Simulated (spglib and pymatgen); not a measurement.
Space group I4/mmm (No. 139); a = b = 4.835 Å, c = 20.466 Å, α = β = γ = 90.00°

```csv
atom,site,symmetry,x,y,z
Rb,4e,4mm,0.0000,0.0000,0.3364
Rb,2a,4/mmm,0.0000,0.0000,0.0000
Br,4e,4mm,0.0000,0.0000,0.1669
Cl,2b,4/mmm,0.0000,0.0000,0.5000
```

### Question
Do the factor-group analysis of the Γ-point phonons.

### Answer
Point group 4/mmm, 6 atoms in the primitive cell, 18 modes. Γ = 2A1g + 2Eg + 4A2u + 4Eu. Acoustic: A2u + Eu. IR active: 3A2u + 3Eu. Raman active: 2A1g + 2Eg. Silent: none. (Labels as in phonopy's character tables, standard setting.)

The structure is the DFT-relaxed one (GGA, GGA+U or r2SCAN) of Materials Project entry mp-1219643. Worked out with spglib and pymatgen to 0.01 Å.
